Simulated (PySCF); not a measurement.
Gas-phase reaction: AlCl + C4H10 (isobutane) = AlH(CH3)2 + C2H3Cl

Energies from PySCF, thermal terms from the rigid-rotor harmonic-oscillator model, ideal gas at 1 bar. † marks an energy on the PBE0/def2-TZVP geometry and frequencies; other levels use their own. CCSD(T) freezes the core. 6-31G* has spherical d functions here. All species are closed-shell singlets. B3LYP is the form with VWN-RPA correlation. Methyl groups turn as free rotors in AlH(CH3)2. AlH(CH3)2: computed as isolated molecules; such fragments, hydroxides, amides, oligomers or adducts are transient or little studied in the gas. CCSD(T) isn't extrapolated to the basis-set limit. The harmonic model lacks anharmonicity and excited electronic states, which grow with temperature; levels with a mode under 35 cm⁻¹ are left out. Internal rotation in C4H10 (isobutane) is treated as a harmonic vibration of one conformer, which makes the entropy rough.

```json
[
 {"level": "B3LYP/def2-TZVP†", "ΔE electronic, kJ": "229", "ΔH°(298 K), kJ": "198", "ΔS°(298 K), J/K": "54", "ΔG°(1200 K), kJ": "126"},
 {"level": "BLYP/def2-TZVP†", "ΔE electronic, kJ": "216", "ΔH°(298 K), kJ": "184", "ΔS°(298 K), J/K": "54", "ΔG°(1200 K), kJ": "112"},
 {"level": "CCSD(T)/def2-SVP†", "ΔE electronic, kJ": "275", "ΔH°(298 K), kJ": "244", "ΔS°(298 K), J/K": "54", "ΔG°(1200 K), kJ": "172"},
 {"level": "HF/6-31G*", "ΔE electronic, kJ": "278", "ΔH°(298 K), kJ": "244", "ΔS°(298 K), J/K": "53", "ΔG°(1200 K), kJ": "173"},
 {"level": "M06-2X/def2-TZVP†", "ΔE electronic, kJ": "249", "ΔH°(298 K), kJ": "217", "ΔS°(298 K), J/K": "54", "ΔG°(1200 K), kJ": "146"},
 {"level": "PBE/def2-SVP", "ΔE electronic, kJ": "246", "ΔH°(298 K), kJ": "215", "ΔS°(298 K), J/K": "56", "ΔG°(1200 K), kJ": "141"},
 {"level": "PBE0/def2-SVP†", "ΔE electronic, kJ": "261", "ΔH°(298 K), kJ": "229", "ΔS°(298 K), J/K": "54", "ΔG°(1200 K), kJ": "158"}
]
```
ΔH° is lowest at BLYP/def2-TZVP† and highest at HF/6-31G*. No reference value is set beside these.
